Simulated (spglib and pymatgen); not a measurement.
Space group C2/m (No. 12); a = 4.6688 Å, b = 8.2348 Å, c = 6.2633 Å, α = γ = 90.00°, β = 106.04°

| atom | site | symmetry | x | y | z |
|---|---|---|---|---|---|
| Hf | 4i | m | 0.1004 | 0.0000 | 0.7681 |
| Co | 4f | -1 | 0.2500 | 0.2500 | 0.5000 |
| Co | 8j | 1 | 0.3769 | 0.1680 | 0.1549 |
| Co | 2d | 2/m | 0.0000 | 0.5000 | 0.5000 |

Problem. Do the factor-group analysis of the Γ-point phonons.

Solution. Point group 2/m, 9 atoms in the primitive cell, 27 modes. Γ = 5Ag + 4Bg + 8Au + 10Bu. Acoustic: Au + 2Bu. IR active: 7Au + 8Bu. Raman active: 5Ag + 4Bg. Silent: none. (Labels as in phonopy's character tables, standard setting.)

Coordinates from mp-1079776 of the Materials Project (computed, not measured). Worked out with spglib and pymatgen to 0.01 Å.
